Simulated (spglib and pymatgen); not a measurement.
Space group P-1 (No. 2); a = 7.636 Å, b = 9.685 Å, c = 10.554 Å, α = 75.91°, β = 84.18°, γ = 76.79°

```csv
atom,site,symmetry,x,y,z
Rb,2i,1,0.6141,0.1342,0.6992
Bi,2i,1,0.1282,0.3575,0.3774
Bi,2i,1,0.6900,0.2959,0.0651
Br,2i,1,0.1273,0.1271,0.5768
Br,2i,1,0.0365,0.2057,0.2049
Br,2i,1,0.4976,0.2271,0.3331
Br,2i,1,0.2425,0.5167,0.5490
Br,2i,1,0.1126,0.6545,0.1702
Br,2i,1,0.7230,0.0177,0.0542
Br,2i,1,0.6263,0.6247,0.0694
```

Question: Which lines does a powder of this crystal give with Co Kα radiation (λ = 1.79026 Å)?

Answer: Simulated powder pattern, Co Kα, λ = 1.79026 Å (kinematic, ideal powder, no thermal factors, no anomalous dispersion; the 30 strongest lines at most, above 1 %, up to 2θ = 90°):

| 2θ (°) | d (Å) | I/Imax (%) | hkl |
|---|---|---|---|
| 11.19 | 9.182 | 47 | (010) |
| 13.24 | 7.766 | 23 | (011) |
| 16.69 | 6.169 | 49 | (0 -1 1) |
| 16.73 | 6.152 | 49 | (101) |
| 16.99 | 6.059 | 100 | (111) |
| 20.49 | 5.032 | 82 | (1 1 -1) |
| 21.19 | 4.868 | 38 | (-1 1 1) |
| 22.49 | 4.591 | 32 | (020) |
| 25.11 | 4.119 | 45 | (-1 0 2) |
| 26.66 | 3.883 | 23 | (022) |
| 27.30 | 3.793 | 43 | (122) |
| 29.25 | 3.545 | 38 | (201) |
| 32.34 | 3.214 | 37 | (2 -1 0) |
| 32.90 | 3.161 | 28 | (131) |
| 33.19 | 3.134 | 58 | (031) |
| 33.57 | 3.100 | 58 | (-2 1 1) |
| 33.74 | 3.085 | 53 | (0 -2 2) |
| 33.84 | 3.076 | 57 | (202) |
| 33.95 | 3.066 | 68 | (123) |
| 34.23 | 3.042 | 65 | (-1 0 3) |
| 43.59 | 2.411 | 50 | (141) |
| 44.14 | 2.382 | 48 | (1 3 -2) |
| 44.20 | 2.379 | 56 | (-3 0 1) |
| 44.24 | 2.377 | 43 | (233) |
| 44.30 | 2.374 | 53 | (312) |
| 44.68 | 2.355 | 40 | (2 1 -3) |
| 51.79 | 2.050 | 54 | (2 -3 1) |
| 52.43 | 2.027 | 59 | (-1 3 4) |
| 53.28 | 1.996 | 55 | (105) |
| 67.06 | 1.620 | 29 | (440) |

Coordinates from mp-1105176 of the Materials Project (computed, not measured). By spglib and pymatgen, symprec 0.01 Å.
